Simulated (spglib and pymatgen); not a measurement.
The cell below is in an arbitrary setting: basis, origin, orientation and order of atoms are not standard.

```yaml
crystal:
  lattice:
    - [-4.22392, 7.29523, -5.57558]
    - [4.75756, -2.57197, 2.19095]
    - [-4.54656, 0.35429, -5.25247]
  atoms:
    - { symbol: Ni, position: [0.39437, 0.05107, 0.35201] }
    - { symbol: Ni, position: [0.90127, 0.81142, 0.35201] }
    - { symbol: Ni, position: [0.64782, 0.05107, 0.35201] }
    - { symbol: P, position: [0.31449, 0.30452, 0.35201] }
    - { symbol: P, position: [0.64782, 0.80452, 0.85201] }
    - { symbol: P, position: [0.98115, 0.30452, 0.35201] }
    - { symbol: W, position: [0.23312, 0.97512, 0.85201] }
    - { symbol: W, position: [0.06252, 0.21922, 0.85201] }
    - { symbol: W, position: [0.64782, 0.21922, 0.85201] }
```

Problem. Reduce this cell to its standard setting and name the space group.

Solution. Hexagonal, point group -6m2, Pearson symbol hP9; the primitive cell holds 9 atoms. Sites, in one of the equivalent choices of origin:

Space group P-62m (No. 189); a = 5.835 Å, b = 5.835 Å, c = 3.786 Å, α = 90.00°, β = 90.00°, γ = 120.00°

| atom | site | symmetry | x | y | z |
|---|---|---|---|---|---|
| Ni | 3f | m2m | 0.2534 | 0.2534 | 0.0000 |
| P | 2c | -6.. | 0.3333 | 0.6667 | 0.0000 |
| P | 1b | -62m | 0.0000 | 0.0000 | 0.5000 |
| W | 3g | m2m | 0.5853 | 0.5853 | 0.5000 |

Coordinates from mp-1079407 of the Materials Project (computed, not measured). By spglib and pymatgen, symprec 0.01 Å.
